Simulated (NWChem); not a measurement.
Molecule: C3H4ClF; SMILES C/C(F)=C\Cl

```xyz
9

C     -1.4229     1.0358     0.0000
C      0.0465     0.8573     0.0000
F      0.7255     2.0106     0.0000
C      0.7597    -0.2726     0.0000
Cl     0.0498    -1.8412     0.0000
H     -1.7336     1.6096     0.8876
H     -1.9339     0.0662     0.0000
H     -1.7336     1.6096    -0.8876
H      1.8504    -0.2483     0.0000
```
Atoms are numbered in this order, from 1.

Results from NWChem. Pople sets run with spherical d functions. Structure relaxed at the PBE0/def2-SVP level. Level: M06-2X/6-31G* with COSMO at NWChem's default radii, gas-phase geometry; rows give the dielectric constant.

For dielectric constant 37.5:

```
Quantity                                   Result
-----------------------------------------  ------
electrostatic solvation energy (kcal/mol)    -2.3
dipole in solution (D)                       1.27
```

Question: Estimate the same quantities for dielectric constant 2.0.

Answer: 
| Property | Result |
|---|---|
| electrostatic solvation energy (kcal/mol) | -1.1 |
| dipole in solution (D) | 1.13 |
